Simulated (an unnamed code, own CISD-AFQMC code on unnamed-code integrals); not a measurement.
H2OSi, SMILES `O[SiH]` (H–O–Si–H torsion 0°) (charge 0, multiplicity 1).

Z-matrix (Å, degrees):
```
O
H 1 0.9600
Si 1 1.6526 2 118.82
H 3 1.5480 1 97.75 2 0.03
```
Charge 0, multiplicity 1.

Frozen-core correlation energies in cc-pVTZ at a geometry from PBE0-D3(BJ)/def2-TZVP, on an HF energy of -364.99297 Ha (<S^2> = 0.00, restricted and unstable towards unrestricted orbitals). Wave-function levels are from the unnamed code, the walk from an own CISD-AFQMC code on the unnamed code integrals (time step 0.005/Ha, trial state from CCSD amplitudes, largest double 0.08).

```
level    correlation energy (mHa)
-------  ------------------------
MP2                        -348.0
CCSD                       -367.9
CCSD(T)                    -381.2
```

Task: What correlation energy does phaseless AFQMC give, and where does it lie among these levels?

Result: -381.5 ± 0.3 mHa (one standard error). AFQMC minus each level: MP2 -33.6 mHa, CCSD -13.6 mHa, CCSD(T) -0.4 mHa.
